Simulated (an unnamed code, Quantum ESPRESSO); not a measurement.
# Sc2NOF MXene, 1 layer in an electric field, part 4 of 7

How does Sc2NOF MXene, 1 layer respond to a gate-like field without added charge?

Quantum ESPRESSO 7.5; plane-wave DFT, PBE, GBRV ultrasoft pseudopotentials; geometry and cross-check by the unnamed code with PAW datasets.

So far. Step 5 (Band structure: no field): Along this path the valence top lies at Γ and the conduction bottom at M. Step 6 (SCF with pw.x: field 0.1 V/Å): The dipole goes from -0.0437 to -0.0192 e Å, 0.2446 e Å per V/Å.

### Step 7. Potential by pp.x

File f1.pot.in:

```
&inputpp
  prefix = 'f1'
  outdir = './out'
  filplot = 'f1.pot.dat'
  plot_num = 11
/
```

Command:

```sh
$ OMP_NUM_THREADS=1 mpirun -n 4 pp.x -in f1.pot.in > f1.pot.out
```

Numbers from this step:

```
slope of the potential above                                          : 0.1000 eV/Å
upper vacuum line continued to the top atoms, over the valence top    : 7.480 eV
slope of the potential below                                          : 0.09999 eV/Å
lower vacuum line continued to the bottom atoms, over the valence top : 6.642 eV
```

The slope in the vacuum is 0.100 eV/Å for an applied 0.10 V/Å, as it should be.

### Step 8. Ground state: field 0.2 V/Å

File f2.in:

```
&control
  prefix = 'f2'
  outdir = './out'
  pseudo_dir = './pseudo'
  calculation = 'scf'
  tprnfor = .true.
  tefield = .true.
  dipfield = .true.
/
&system
  ibrav = 0
  nat = 5
  ntyp = 4
  ecutwfc = 40
  ecutrho = 200
  occupations = 'smearing'
  smearing = 'fd'
  degauss = 0.004
  edir = 3
  emaxpos = 0.97
  eopreg = 0.04
  eamp = 0.00388938
/
&electrons
  conv_thr = 1e-09
  mixing_beta = 0.4
  electron_maxstep = 120
  mixing_mode = 'plain'
  startingpot = 'file'
/
ATOMIC_SPECIES
  F   18.9984  f_pbe_v1.4.uspp.F.UPF
  Sc  44.9559  sc_pbe_v1.uspp.F.UPF
  N   14.0070  n_pbe_v1.2.uspp.F.UPF
  O   15.9990  o_pbe_v1.2.uspp.F.UPF
CELL_PARAMETERS angstrom
  3.23878859254119 0.00000000000000 0.00000000000000
  -1.61939429627059 2.80487319862792 0.00000000000000
  0.00000000000000 0.00000000000000 21.75096423340000
ATOMIC_POSITIONS crystal
  F   0.333333333333 0.666666666667 0.389296549012
  Sc  0.666666666667 0.333333333333 0.443649845820
  N   -0.000000000000 -0.000000000000 0.491598933042
  Sc  0.333333333333 0.666666666667 0.565122896388
  O   0.666666666667 0.333333333333 0.598558191438
K_POINTS automatic
  12 12 1 0 0 0
```

Command:

```sh
$ cp -r out/f0.save out/f2.save
$ OMP_NUM_THREADS=1 mpirun -n 4 pw.x -nk 4 -in f2.in > f2.out
```

What it wrote:

```text
[banner, memory and clock lines left out]
Program PWSCF v.7.5 starts
[...]
number of electrons       =        40.00
     number of Kohn-Sham states=           24
     kinetic-energy cutoff     =      40.0000  Ry
     charge density cutoff     =     200.0000  Ry
[...]
number of k points=    74  Fermi-Dirac smearing, width (Ry)=  0.0040
[...]
Dense  grid:    63707 G-vectors     FFT dimensions: (  27,  27, 192)
[...]
The initial density is read from file :
[...]
negative rho (up, down):  1.212E-03 0.000E+00
[...]
Starting wfcs are   38 randomized atomic wfcs
[...]
negative rho (up, down):  1.211E-03 0.000E+00
[...]
estimated scf accuracy    <       0.00901876 Ry
[...]
negative rho (up, down):  1.211E-03 0.000E+00
[...]
estimated scf accuracy    <       0.01955784 Ry
[...]
negative rho (up, down):  1.211E-03 0.000E+00
[...]
estimated scf accuracy    <       0.00005026 Ry
[...]
negative rho (up, down):  1.211E-03 0.000E+00
[...]
estimated scf accuracy    <       0.00002723 Ry
[...]
negative rho (up, down):  1.211E-03 0.000E+00
[...]
estimated scf accuracy    <       0.00000766 Ry
[...]
negative rho (up, down):  1.212E-03 0.000E+00
[...]
estimated scf accuracy    <       0.00000079 Ry
[...]
negative rho (up, down):  1.212E-03 0.000E+00
[...]
estimated scf accuracy    <       0.00000004 Ry
[...]
negative rho (up, down):  1.212E-03 0.000E+00
[...]
estimated scf accuracy    <          8.5E-09 Ry
[...]
negative rho (up, down):  1.212E-03 0.000E+00
[...]
estimated scf accuracy    <          8.2E-09 Ry
[...]
negative rho (up, down):  1.212E-03 0.000E+00
[...]
estimated scf accuracy    <          1.3E-09 Ry
[...]
negative rho (up, down):  1.212E-03 0.000E+00
[...]
Computed dipole along edir(3) :
        Dipole                0.0100 Ry au,          0.0254 Debye
        Dipole field          0.0001 Ry au,
        E field amplitude [Ha a.u.]:  3.8894E-03
        Potential amp.        0.2995 Ry
        Total length         39.4592 bohr
[...]
the Fermi energy is    -0.3792 ev
!    total energy              =    -290.46100071 Ry
     estimated scf accuracy    <          1.7E-10 Ry
     smearing contrib. (-TS)   =      -0.00000000 Ry
     internal energy E=F+TS    =    -290.46100071 Ry
[...]
one-electron contribution =   -2359.36051753 Ry
     hartree contribution      =    1183.10886289 Ry
     xc contribution           =     -49.00789465 Ry
     ewald contribution        =     934.79862533 Ry
     electric field correction =      -0.00007675 Ry
     convergence has been achieved in  11 iterations
     negative rho (up, down):  1.212E-03 0.000E+00
[...]
Total force =     0.007942     Total SCF correction =     0.000070
[...]
```

Numbers from this step:

```
free energy                          : -3951.9232 eV
Fermi energy                         : -0.3792 eV
dipole along the normal              : 0.005288 e·Å
valence top, on the run's zero       : -2.335 eV
conduction bottom, on the run's zero : 1.314 eV
gap by band count                    : 3.649 eV
```

The dipole goes from -0.0437 to 0.0053 e Å, 0.2448 e Å per V/Å.

### Step 9. Potential by pp.x

File f2.pot.in:

```
&inputpp
  prefix = 'f2'
  outdir = './out'
  filplot = 'f2.pot.dat'
  plot_num = 11
/
```

Command:

```sh
$ OMP_NUM_THREADS=1 mpirun -n 4 pp.x -in f2.pot.in > f2.pot.out
```

Read from the output:

```
slope of the potential above                                          : 0.2000 eV/Å
upper vacuum line continued to the top atoms, over the valence top    : 7.449 eV
slope of the potential below                                          : 0.2000 eV/Å
lower vacuum line continued to the bottom atoms, over the valence top : 6.644 eV
```

The slope in the vacuum is 0.200 eV/Å for an applied 0.20 V/Å, as it should be.

### Step 10. Bands along a path: field 0.2 V/Å

File f2.bands.in:

```
&control
  prefix = 'f2.bands'
  outdir = './out'
  pseudo_dir = './pseudo'
  calculation = 'bands'
  tefield = .true.
  dipfield = .true.
/
&system
  ibrav = 0
  nat = 5
  ntyp = 4
  ecutwfc = 40
  ecutrho = 200
  occupations = 'smearing'
  smearing = 'fd'
  degauss = 0.004
  edir = 3
  emaxpos = 0.97
  eopreg = 0.04
  eamp = 0.00388938
  nbnd = 26
/
&electrons
  conv_thr = 1e-07
  mixing_beta = 0.4
  electron_maxstep = 120
  mixing_mode = 'local-TF'
/
ATOMIC_SPECIES
  F   18.9984  f_pbe_v1.4.uspp.F.UPF
  Sc  44.9559  sc_pbe_v1.uspp.F.UPF
  N   14.0070  n_pbe_v1.2.uspp.F.UPF
  O   15.9990  o_pbe_v1.2.uspp.F.UPF
CELL_PARAMETERS angstrom
  3.23878859254119 0.00000000000000 0.00000000000000
  -1.61939429627059 2.80487319862792 0.00000000000000
  0.00000000000000 0.00000000000000 21.75096423340000
ATOMIC_POSITIONS crystal
  F   0.333333333333 0.666666666667 0.389296549012
  Sc  0.666666666667 0.333333333333 0.443649845820
  N   -0.000000000000 -0.000000000000 0.491598933042
  Sc  0.333333333333 0.666666666667 0.565122896388
  O   0.666666666667 0.333333333333 0.598558191438
K_POINTS crystal_b
4
  0.0000000000 0.0000000000 0.0000000000 14
  0.5000000000 0.0000000000 0.0000000000 14
  0.3333333333 0.3333333333 0.0000000000 14
  0.0000000000 0.0000000000 0.0000000000 1
```

Command:

```sh
$ cp -r out/f2.save out/f2.bands.save
$ cp out/f2.xml out/f2.bands.xml
$ OMP_NUM_THREADS=1 mpirun -n 4 pw.x -nk 4 -in f2.bands.in > f2.bands.out
```

What it wrote:

```text
[banner, memory and clock lines left out]
Program PWSCF v.7.5 starts
[citation notice left out]

[...]
bravais-lattice index     =            0
     lattice parameter (alat)  =       6.1204  a.u.
     unit-cell volume          =    1333.4322 (a.u.)^3
     number of atoms/cell      =            5
     number of atomic types    =            4
     number of electrons       =        40.00
     number of Kohn-Sham states=           26
     kinetic-energy cutoff     =      40.0000  Ry
     charge density cutoff     =     200.0000  Ry
     Exchange-correlation= SLA  PW   PBE  PBE
                           (   1   4   3   4   0   0   0)

[...]
PseudoPot. # 1 for F  read from file:
     ./pseudo/f_pbe_v1.4.uspp.F.UPF
     Pseudo is Ultrasoft, Zval =  7.0
     Generated by new atomic code, or converted to UPF format
     Using radial grid of  799 points,  4 beta functions with:
                l(1) =   0
                l(2) =   0
                l(3) =   1
                l(4) =   1
     Q(r) pseudized with  8 coefficients,  rinner =    0.950   0.950   0.950

     PseudoPot. # 2 for Sc read from file:
     ./pseudo/sc_pbe_v1.uspp.F.UPF
     Pseudo is Ultrasoft + core correction, Zval = 11.0
     Generated by new atomic code, or converted to UPF format
     Using radial grid of  849 points,  6 beta functions with:
                l(1) =   0
                l(2) =   0
                l(3) =   1
                l(4) =   1
                l(5) =   2
                l(6) =   2
     Q(r) pseudized with  6 coefficients,  rinner =    1.200   1.200   1.200
                                                       1.200   1.200

     PseudoPot. # 3 for N  read from file:
     ./pseudo/n_pbe_v1.2.uspp.F.UPF
     Pseudo is Ultrasoft + core correction, Zval =  5.0
     Generated by new atomic code, or converted to UPF format
     Using radial grid of  729 points,  4 beta functions with:
                l(1) =   0
                l(2) =   0
                l(3) =   1
                l(4) =   1
     Q(r) pseudized with  8 coefficients,  rinner =    0.900   0.900   0.900

     PseudoPot. # 4 for O  read from file:
     ./pseudo/o_pbe_v1.2.uspp.F.UPF
     Pseudo is Ultrasoft + core correction, Zval =  6.0
     Generated by new atomic code, or converted to UPF format
     Using radial grid of  737 points,  5 beta functions with:
                l(1) =   0
                l(2) =   0
                l(3) =   1
                l(4) =   1
                l(5) =   2
     Q(r) pseudized with  8 coefficients,  rinner =    0.900   0.900   0.900
                                                       0.900   0.900

     atomic species   valence    mass     pseudopotential
     F                 7.00    18.99840     F ( 1.00)
     Sc               11.00    44.95590     Sc( 1.00)
     N                 5.00    14.00700     N ( 1.00)
     O                 6.00    15.99900     O ( 1.00)

     No symmetry found

[...]
number of k points=    43  Fermi-Dirac smearing, width (Ry)=  0.0040
[...]
Dense  grid:    63707 G-vectors     FFT dimensions: (  27,  27, 192)

     Smooth grid:    45729 G-vectors     FFT dimensions: (  25,  25, 180)

     Check: negative core charge=   -0.000002

     The potential is recalculated from file :
     ./out/f2.bands.save/charge-density

     negative rho (up, down):  1.212E-03 0.000E+00

     Adding external electric field

     Computed dipole along edir(3) :
        Dipole                0.0100 Ry au,          0.0254 Debye
        Dipole field          0.0001 Ry au,

        E field amplitude [Ha a.u.]:  3.8894E-03
        Potential amp.        0.2995 Ry
        Total length         39.4592 bohr

     Starting wfcs are   38 randomized atomic wfcs

     Band Structure Calculation
     Davidson diagonalization with overlap

     ethr =  2.50E-10,  avg # of iterations = 44.4

     End of band structure calculation

          k = 0.0000 0.0000 0.0000 (  5711 PWs)   bands (ev):

   -49.9512 -49.1475 -28.8581 -28.3868 -28.3868 -27.8881 -27.6042 -27.6042
   -24.9138 -17.9857 -13.8901  -6.8628  -6.5753  -6.5753  -4.5114  -4.3312
    -4.3312  -2.7229  -2.3351  -2.3351   1.8803   1.8803   2.1567   2.9069
     3.2219   3.2219

          k = 0.0357 0.0206 0.0000 (  5707 PWs)   bands (ev):

   -49.9505 -49.1467 -28.8558 -28.3951 -28.3880 -27.8871 -27.6116 -27.6055
   -24.9111 -17.9775 -13.8856  -6.8625  -6.5806  -6.5746  -4.5144  -4.3303
    -4.3214  -2.7232  -2.3549  -2.3431   1.8521   1.8938   2.1933   2.9057
     3.1848   3.2251

[...]
```

Band numbers count within the set of bands kept for display. Electronic bands along the path, in eV, zero at the highest filled level of the SCF mesh; v1 is the highest filled band, c1 the lowest empty one:

| point | v4 | v3 | v2 | v1 | c1 | c2 | c3 | c4 |
| --- | --- | --- | --- | --- | --- | --- | --- | --- |
| Γ | -2.00 | -0.39 | 0.00 | 0.00 | 4.22 | 4.22 | 4.49 | 5.24 |
| halfway | -1.61 | -0.93 | -0.25 | -0.06 | 3.80 | 4.63 | 4.78 | 5.42 |
| M | -1.26 | -0.91 | -0.41 | -0.37 | 3.65 | 5.25 | 5.53 | 5.66 |
| halfway | -1.36 | -1.22 | -0.56 | -0.13 | 3.86 | 4.92 | 5.18 | 5.59 |
| K | -1.77 | -1.02 | -0.83 | -0.04 | 4.39 | 4.45 | 4.72 | 5.53 |
| halfway | -1.51 | -1.05 | -0.32 | -0.07 | 3.98 | 4.26 | 5.16 | 5.40 |
| Γ | -2.00 | -0.39 | 0.00 | 0.00 | 4.22 | 4.22 | 4.49 | 5.24 |

Upper empty bands that drop with the field can be states of the vacuum, held by the sawtooth; they depend on the cell's width.

Along this path the valence top lies at Γ and the conduction bottom at M. The valence levels at Γ and K lie only 0.04 eV apart, so strain, functional or spin-orbit coupling can change their order.

### Step 11. SCF with pw.x: field -0.2 V/Å

f3.in, as its differences from the input of step 8:

```diff
@@ -1,3 +1,3 @@
 &control
-  prefix = 'f2'
+  prefix = 'f3'
   outdir = './out'
@@ -21,3 +21,3 @@
   eopreg = 0.04
-  eamp = 0.00388938
+  eamp = -0.00388938
 /
```

Command:

```sh
$ cp -r out/f0.save out/f3.save
$ OMP_NUM_THREADS=1 mpirun -n 4 pw.x -nk 4 -in f3.in > f3.out
```

What it wrote:

```text
[banner, memory and clock lines left out]
Program PWSCF v.7.5 starts
[...]
number of electrons       =        40.00
     number of Kohn-Sham states=           24
     kinetic-energy cutoff     =      40.0000  Ry
     charge density cutoff     =     200.0000  Ry
[...]
number of k points=    74  Fermi-Dirac smearing, width (Ry)=  0.0040
[...]
Dense  grid:    63707 G-vectors     FFT dimensions: (  27,  27, 192)
[...]
The initial density is read from file :
[...]
negative rho (up, down):  1.212E-03 0.000E+00
[...]
Starting wfcs are   38 randomized atomic wfcs
[...]
negative rho (up, down):  1.209E-03 0.000E+00
[...]
estimated scf accuracy    <       0.00828626 Ry
[...]
negative rho (up, down):  1.209E-03 0.000E+00
[...]
estimated scf accuracy    <       0.01759523 Ry
[...]
negative rho (up, down):  1.210E-03 0.000E+00
[...]
estimated scf accuracy    <       0.00004041 Ry
[...]
negative rho (up, down):  1.210E-03 0.000E+00
[...]
estimated scf accuracy    <       0.00001836 Ry
[...]
negative rho (up, down):  1.210E-03 0.000E+00
[...]
estimated scf accuracy    <       0.00000243 Ry
[...]
negative rho (up, down):  1.210E-03 0.000E+00
[...]
estimated scf accuracy    <       0.00000039 Ry
[...]
negative rho (up, down):  1.210E-03 0.000E+00
[...]
estimated scf accuracy    <       0.00000010 Ry
[...]
negative rho (up, down):  1.210E-03 0.000E+00
[...]
estimated scf accuracy    <       0.00000001 Ry
[...]
negative rho (up, down):  1.210E-03 0.000E+00
[...]
estimated scf accuracy    <       0.00000001 Ry
[...]
negative rho (up, down):  1.210E-03 0.000E+00
[...]
Computed dipole along edir(3) :
        Dipole               -0.1752 Ry au,         -0.4454 Debye
        Dipole field         -0.0017 Ry au,
        E field amplitude [Ha a.u.]: -3.8894E-03
        Potential amp.       -0.1766 Ry
        Total length         39.4592 bohr
[...]
the Fermi energy is    -0.5268 ev
!    total energy              =    -290.46228584 Ry
     estimated scf accuracy    <          2.2E-10 Ry
     smearing contrib. (-TS)   =      -0.00000000 Ry
     internal energy E=F+TS    =    -290.46228584 Ry
[...]
one-electron contribution =   -2359.25579664 Ry
     hartree contribution      =    1183.00068017 Ry
     xc contribution           =     -49.00472101 Ry
     ewald contribution        =     934.79862533 Ry
     electric field correction =      -0.00107369 Ry
     convergence has been achieved in  10 iterations
     negative rho (up, down):  1.210E-03 0.000E+00
[...]
Total force =     0.010494     Total SCF correction =     0.000045
[...]
```

This step gave:

| Quantity | Value |
| --- | --- |
| free energy | -3951.9407 eV |
| Fermi energy | -0.5268 eV |
| dipole along the normal | -0.09273 e·Å |
| valence top, on the run's zero | -2.405 eV |
| conduction bottom, on the run's zero | 1.249 eV |
| gap by band count | 3.654 eV |

The dipole goes from -0.0437 to -0.0927 e Å, 0.2453 e Å per V/Å.

### Step 12. Electrostatic potential

File f3.pot.in:

```
&inputpp
  prefix = 'f3'
  outdir = './out'
  filplot = 'f3.pot.dat'
  plot_num = 11
/
```

Command:

```sh
$ OMP_NUM_THREADS=1 mpirun -n 4 pp.x -in f3.pot.in > f3.pot.out
```

Numbers from this step:

- slope of the potential above: -0.2000 eV/Å
- upper vacuum line continued to the top atoms, over the valence top: 7.577 eV
- slope of the potential below: -0.2000 eV/Å
- lower vacuum line continued to the bottom atoms, over the valence top: 6.640 eV

The slope in the vacuum is -0.200 eV/Å for an applied -0.20 V/Å, as it should be.

Each curve counts from the valence top of its own run.

The runs together. Table of potential energy by z:

| z (Å) | potential at 0 V/Å (eV) | potential at 0.1 V/Å (eV) | potential at 0.2 V/Å (eV) | potential at -0.2 V/Å (eV) |
| --- | --- | --- | --- | --- |
| 0 | 6.86 | 6.43 | 6.01 | 7.71 |
| 1 | 6.64 | 5.90 | 5.15 | 8.13 |
| 2 | 6.64 | 6.00 | 5.35 | 7.93 |
| 3 | 6.64 | 6.10 | 5.55 | 7.73 |
| 4 | 6.64 | 6.20 | 5.75 | 7.53 |
| 5 | 6.64 | 6.30 | 5.95 | 7.33 |
| 6 | 6.64 | 6.39 | 6.15 | 7.13 |
| 7 | 6.57 | 6.42 | 6.27 | 6.86 |
| 8 | 2.77 | 2.70 | 2.63 | 2.91 |
| 9 | -5.14 | -5.17 | -5.19 | -5.08 |
| 10 | -8.54 | -8.54 | -8.55 | -8.53 |
| 11 | -2.59 | -2.58 | -2.58 | -2.60 |
| 12 | -8.28 | -8.25 | -8.23 | -8.32 |
| 13 | -9.19 | -9.15 | -9.11 | -9.27 |
| 14 | 6.61 | 6.69 | 6.77 | 6.45 |
| 15 | 7.48 | 7.65 | 7.82 | 7.14 |
| 16 | 7.51 | 7.78 | 8.04 | 6.98 |
| 17 | 7.51 | 7.88 | 8.24 | 6.78 |
| 18 | 7.51 | 7.98 | 8.44 | 6.58 |
| 19 | 7.51 | 8.08 | 8.64 | 6.38 |
| 20 | 7.51 | 8.18 | 8.84 | 6.18 |
| 21 | 7.51 | 8.28 | 9.04 | 5.98 |

(Continued in part 5 of 7.)

[Logs are printed without paths, hosts, clocks, repeated set-up lines and the standing remarks that a program may print on its own settings, such as how far it seeks lower states.]

[Hosts, paths, dates, database ids (printed as entryN), source tags and the programs' standing remarks are cut or masked in the printed files.]

[Maps of the electrostatic potential energy from the unnamed code leave out the sawtooth potential of an applied field or a dipole correction, so their vacuum need not be flat; planar profiles and work functions include it.]
